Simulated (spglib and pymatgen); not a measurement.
This cell was written in a non-standard basis with a shifted origin.

```
CELL_PARAMETERS angstrom
     10.04875    -5.80165    11.22473
     -6.69917     0.00000   -11.22473
      3.34958     5.80165     0.00000
ATOMIC_POSITIONS crystal
  As 0.87122 0.04039 0.29677
  As 0.17552 0.15513 0.61335
  As 0.87122 0.04039 0.81520
  As 0.02560 0.69477 0.62396
  As 0.02560 0.69477 0.14239
  As 0.54403 0.21320 0.14239
  As 0.35279 0.52196 0.29677
  As 0.55464 0.91337 0.99247
  As 0.34219 0.82180 0.44669
  As 0.72131 0.58004 0.82581
  Ba 0.44841 0.36758 0.21958
  Ba 0.94841 0.36758 0.71958
  Ni 0.78023 0.44940 0.76049
  Ni 0.01936 0.04518 0.25483
  Ni 0.01936 0.04518 0.86193
  Ni 0.27036 0.08288 0.57723
  Ni 0.62646 0.65228 0.86193
  Ni 0.87746 0.68998 0.18433
  Ni 0.98366 0.50948 0.29053
  Ni 0.87746 0.68998 0.57723
  Ni 0.48932 0.65849 0.67867
  Ni 0.30606 0.61858 0.54153
  Ni 0.59076 0.11658 0.89763
  Ni 0.48932 0.65849 0.05140
  Ni 0.30606 0.61858 0.14863
  Ni 0.11659 0.28576 0.67867
  Ni 0.59076 0.11658 0.29053
  Ni 0.40750 0.07667 0.38776
  Ni 0.91316 0.22568 0.14863
  Ni 0.40750 0.07667 0.76049
```

Reduce this cell to its standard setting and name the space group.

Hexagonal, point group 6/mmm, Pearson symbol hP30; the primitive cell holds 30 atoms. Sites, in one of the equivalent choices of origin:

Space group P6₃/mmc (No. 194); a = b = 6.6992 Å, c = 11.2247 Å, α = β = 90.00°, γ = 120.00°

```tsv
atom	site	symmetry	x	y	z
Ba	2a	-3m.	0.0000	0.0000	0.0000
Ni	12k	.m.	0.5357	0.0714	0.1067
Ni	6h	mm2	0.2091	0.4182	0.2500
As	6h	mm2	0.3456	0.1728	0.2500
As	4f	3m.	0.3333	0.6667	0.0604
```

Coordinates from mp-540991 of the Materials Project (computed, not measured). Analysis: spglib and pymatgen, 0.01 Å.
